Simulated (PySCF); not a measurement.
Gas-phase reaction: 2 SnH2 + 2 F = SnF2 + SnH4

Energies from PySCF, thermal terms from the rigid-rotor harmonic-oscillator model, ideal gas at 1 bar. † marks an energy on the PBE0/def2-TZVP geometry and frequencies. CCSD(T) freezes the core. Open shells (unrestricted): F (multiplicity 2, electronic degeneracy 6); the rest are closed-shell singlets. Spin-orbit splitting is ignored; it lowers the true energy and changes the entropy of F. B3LYP is the form with VWN-RPA correlation. Sn: scalar-relativistic def2 core potential, no spin-orbit coupling. SnH2: computed as isolated molecules; such fragments, hydroxides, amides, oligomers or adducts are transient or little studied in the gas. CCSD(T) isn't extrapolated to the basis-set limit; its ΔH°(298 K) is -909.8 kJ in def2-SVP and -975.6 kJ in def2-TZVPP. The harmonic model lacks anharmonicity and excited electronic states, which grow with temperature; levels with a mode under 35 cm⁻¹ are left out.

ΔH° and ΔS° at 298 K: B3LYP/def2-TZVP† -976 kJ, -270 J/K; BLYP/def2-TZVP† -999 kJ, -270 J/K; CCSD(T)/def2-TZVPP† -976 kJ, -270 J/K.

Problem. With the heat capacities included, give log10 K (1 bar) at 800, 1200, 1800, 2000, 2500 K from B3LYP/def2-TZVP†, BLYP/def2-TZVP†, CCSD(T)/def2-TZVPP†.

Solution. 
```
T (K)  B3LYP/def2-TZVP†  BLYP/def2-TZVP†  CCSD(T)/def2-TZVPP†
-----  ----------------  ---------------  -------------------
800                49.5             51.0                 49.5
1200               28.3             29.2                 28.2
1800               14.1             14.8                 14.1
2000               11.3             11.9                 11.3
2500                6.2              6.7                  6.2
```
